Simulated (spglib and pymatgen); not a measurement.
Space group Fd-3m, origin choice 1 (No. 227); a = 7.5945 Å, b = 7.5945 Å, c = 7.5945 Å, α = 90.00°, β = 90.00°, γ = 90.00°

| atom | site | symmetry | x | y | z |
|---|---|---|---|---|---|
| Ce | 8a | -43m | 0.0000 | 0.0000 | 0.0000 |
| Ir | 16d | .-3m | 0.6250 | 0.6250 | 0.6250 |

Question: Do the factor-group analysis of the Γ-point phonons.

Answer: Point group m-3m, 6 atoms in the primitive cell, 18 modes. Γ = T2g + A2u + Eu + 3T1u + T2u. Acoustic: T1u. IR active: 2T1u. Raman active: T2g. Silent: A2u + Eu + T2u. (Labels as in phonopy's character tables, standard setting.)

The structure is the DFT-relaxed one (GGA, GGA+U or r2SCAN) of Materials Project entry mp-582. Analysis: spglib and pymatgen, 0.01 Å.
